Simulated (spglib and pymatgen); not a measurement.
A powder of TcOs3 is hexagonal.

Simulated powder pattern, Cu Kα, λ = 1.54184 Å (kinematic, ideal powder, no thermal factors, no anomalous dispersion; the 18 strongest lines at most, above 1 %, up to 2θ = 90°):

| 2θ (°) | I/Imax (%) |
|---|---|
| 18.65 | 2.0 |
| 27.88 | 5.8 |
| 32.59 | 2.5 |
| 37.81 | 24 |
| 41.79 | 25 |
| 43.41 | 100 |
| 53.98 | 1.4 |
| 55.32 | 1.8 |
| 57.61 | 15 |
| 68.28 | 18 |
| 77.43 | 19 |
| 80.78 | 2.9 |
| 83.36 | 21 |
| 84.46 | 16 |

Problem. Assign Miller indices and find the cell.

Solution. Centring P, a = b = 5.495 Å, c = 4.323 Å, α = β = 90.00°, γ = 120.00°. Lines: 18.65° (1 0 -1 0), 27.88° (1 0 -1 1), 32.59° (1 1 -2 0), 37.81° (2 0 -2 0), 41.79° (0002), 43.41° (2 0 -2 1), 53.98° (1 1 -2 2), 55.32° (2 1 -3 1), 57.61° (2 0 -2 2), 68.28° (2 2 -4 0), 77.43° (2 0 -2 3), 80.78° (4 0 -4 0), 83.36° (2 2 -4 2), 84.46° (4 0 -4 1). The structure behind the pattern has space group P6₃/mmc (No. 194); the lines alone need not fix it.

Structure: Materials Project mp-867212, relaxed with DFT. Worked out with spglib and pymatgen to 0.01 Å.
